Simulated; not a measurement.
Surface: Si(100) surface of dimers buckled in the p(2x2) pattern, one row of 4 dimers, 5 layers, bottom layer H-capped and fixed; cell 7.7 x 15.3 Å; about 6 Å thick over its heavy atoms, 24 atoms held; the lower dihydride is canted and the layers over it are shifted sideways by a few tenths of an Å, alike in all states. Calculation: PBE-D3(BJ) (plane waves to 420 eV, PAW). k mesh 2 x 1 x 1. The slab states are spin-polarised. A thicker slab, a larger cell or a denser mesh can move such energies by a tenth of an eV or more. No zero-point or entropy terms are included.

Step: H adatom hops from its lowest site to the site near dimer end. Start, atoms near the reaction:

| atom | x (Å) | y (Å) | z (Å) |
|---|---|---|---|
| Si(5) | 1.048 | 6.406 | 6.373 |
| Si(7) | 4.715 | 6.273 | 6.407 |
| Si(28) | 1.718 | 8.310 | 7.582 |
| Si(30) | 4.068 | 8.310 | 7.298 |
| Si(32) | 1.049 | 10.208 | 6.362 |
| Si(34) | 4.712 | 10.347 | 6.406 |
| H(a0) | 1.258 | 8.298 | 9.008 |

An image on its path:

```
atom    x (Å)   y (Å)  z (Å)
------  -----  ------  -----
Si(5)   0.994   6.318  6.333
Si(7)   4.667   6.243  6.428
Si(28)  1.698   8.314  7.241
Si(30)  4.026   8.300  7.377
Si(32)  0.995  10.309  6.322
Si(34)  4.664  10.360  6.431
H(a0)   3.557   8.273  8.822
```

### Question
Which atoms feel the largest forces, and does the image come before the top or after it?

### Answer
| atom | Fx | Fy | Fz (eV/Å) |
|---|---|---|---|
| H(a0) | 0.87 | -0.01 | 0.34 |
| Si(30) | -0.04 | 0.00 | 0.35 |
| Si(28) | -0.17 | 0.01 | -0.09 |
The image lies after the top, +0.66 eV over the start.
